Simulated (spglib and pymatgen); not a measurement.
Sr2SmCu3(PbO4)2 in P4/mmm

Space group P4/mmm (No. 123); a = b = 3.8539 Å, c = 16.0843 Å, α = β = γ = 90.00°

| atom | site | symmetry | x | y | z |
|---|---|---|---|---|---|
| Sr | 2g | 4mm | 0.0000 | 0.0000 | 0.2226 |
| Sm | 1a | 4/mmm | 0.0000 | 0.0000 | 0.0000 |
| Cu | 1b | 4/mmm | 0.0000 | 0.0000 | 0.5000 |
| Cu | 2h | 4mm | 0.5000 | 0.5000 | 0.1070 |
| Pb | 2h | 4mm | 0.5000 | 0.5000 | 0.3881 |
| O | 4i | 2mm. | 0.0000 | 0.5000 | 0.0946 |
| O | 2g | 4mm | 0.0000 | 0.0000 | 0.3843 |
| O | 2h | 4mm | 0.5000 | 0.5000 | 0.2523 |

Generate every atomic position in the conventional cell.

16 atoms, in fractional coordinates:

```tsv
atom	x	y	z
Sr	0.0000	0.0000	0.2226
Sr	0.0000	0.0000	0.7774
Sm	0.0000	0.0000	0.0000
Cu	0.0000	0.0000	0.5000
Cu	0.5000	0.5000	0.1070
Cu	0.5000	0.5000	0.8930
Pb	0.5000	0.5000	0.3881
Pb	0.5000	0.5000	0.6119
O	0.0000	0.5000	0.0946
O	0.0000	0.5000	0.9054
O	0.5000	0.0000	0.0946
O	0.5000	0.0000	0.9054
O	0.0000	0.0000	0.3843
O	0.0000	0.0000	0.6157
O	0.5000	0.5000	0.2523
O	0.5000	0.5000	0.7477
```

Structure: Materials Project mp-20437, relaxed with DFT. Worked out with spglib and pymatgen to 0.01 Å.
